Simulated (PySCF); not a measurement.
Gas-phase reaction: SnCl₂ + H₂ → SnH₂Cl₂

Computed with PySCF and rigid-rotor harmonic-oscillator thermochemistry at 1 bar. † marks an energy on the PBE0/def2-TZVP geometry and frequencies; other levels use their own. MP2 and CCSD(T) freeze the core. All species are closed-shell singlets. Sn: scalar-relativistic def2 core potential, no spin-orbit coupling. SnH₂Cl₂: computed as isolated molecules; such fragments, hydroxides, amides, oligomers or adducts are transient or little studied in the gas. MP2 isn't extrapolated to the basis-set limit; its ΔH°(298 K) is 6.2 kJ in def2-SVP and 32.0 kJ in def2-TZVPP. CCSD(T) isn't extrapolated to the basis-set limit; its ΔH°(298 K) is 11.9 kJ in def2-SVP and 19.5 kJ in def2-TZVPP. The harmonic model lacks anharmonicity and excited electronic states, which grow with temperature; levels with a mode under 35 cm⁻¹ are left out. Soft modes under 120 cm⁻¹ make the harmonic entropy rough for SnCl₂, SnH₂Cl₂.

```tsv
level	ΔE electronic, kJ	ΔH°(298 K), kJ	ΔS°(298 K), J/K	ΔG°(1000 K), kJ
CCSD(T)/def2-TZVPP†	15	19	-122	142
M06-2X/def2-TZVP†	24	29	-122	151
MP2/def2-TZVPP†	28	32	-122	155
PBE/def2-TZVP†	44	49	-122	172
PBE0/def2-SVP†	18	22	-122	145
PBE0/def2-TZVP	23	27	-122	150
r2SCAN/def2-TZVP†	28	32	-122	155
LDA/def2-TZVP†	8	13	-122	135
```
ΔH° is lowest at LDA/def2-TZVP† and highest at PBE/def2-TZVP†. No reference value is set beside these.
